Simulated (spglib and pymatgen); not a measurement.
**Ca2MgP2H4O10 structure problem**

Given:

```yaml
crystal:
  lattice:
    - [5.51252, 0.00000, 0.00000]
    - [-1.85453, 5.46790, 0.00000]
    - [-0.85067, -2.49235, 6.36289]
  atoms:
    - { symbol: Ca, position: [0.34820, 0.70060, 0.24050] }
    - { symbol: Ca, position: [0.65180, 0.29940, 0.75950] }
    - { symbol: Mg, position: [0.00000, 0.00000, 0.00000] }
    - { symbol: H, position: [0.85380, 0.87610, 0.60230] }
    - { symbol: H, position: [0.14620, 0.12390, 0.39770] }
    - { symbol: H, position: [0.08040, 0.17140, 0.68370] }
    - { symbol: H, position: [0.91960, 0.82860, 0.31630] }
    - { symbol: P, position: [0.33670, 0.66390, 0.75650] }
    - { symbol: P, position: [0.66330, 0.33610, 0.24350] }
    - { symbol: O, position: [0.93160, 0.04980, 0.72260] }
    - { symbol: O, position: [0.06840, 0.95020, 0.27740] }
    - { symbol: O, position: [0.40350, 0.25740, 0.07360] }
    - { symbol: O, position: [0.59650, 0.74260, 0.92640] }
    - { symbol: O, position: [0.89090, 0.33340, 0.12750] }
    - { symbol: O, position: [0.10910, 0.66660, 0.87250] }
    - { symbol: O, position: [0.63290, 0.16080, 0.37510] }
    - { symbol: O, position: [0.36710, 0.83920, 0.62490] }
    - { symbol: O, position: [0.72220, 0.62730, 0.38380] }
    - { symbol: O, position: [0.27780, 0.37270, 0.61620] }
```

Problem. Reduce this cell to its standard setting and name the space group.

Solution. Triclinic, point group -1, Pearson symbol aP19; the primitive cell holds 19 atoms. Sites, in one of the equivalent choices of origin:

Space group P-1 (No. 2); a = 5.5125 Å, b = 5.7738 Å, c = 6.8863 Å, α = 107.64°, β = 97.10°, γ = 108.74°

```tsv
atom	site	symmetry	x	y	z
Ca	2i	1	0.3482	0.7006	0.2405
Mg	1a	-1	0.0000	0.0000	0.0000
H	2i	1	0.1462	0.1239	0.3977
H	2i	1	0.0804	0.1714	0.6837
P	2i	1	0.6633	0.3361	0.2435
O	2i	1	0.0684	0.9502	0.2774
O	2i	1	0.4035	0.2574	0.0736
O	2i	1	0.8909	0.3334	0.1275
O	2i	1	0.6329	0.1608	0.3751
O	2i	1	0.2778	0.3727	0.6162
```

The structure is the DFT-relaxed one (GGA, GGA+U or r2SCAN) of Materials Project entry mp-23717. By spglib and pymatgen, symprec 0.01 Å.
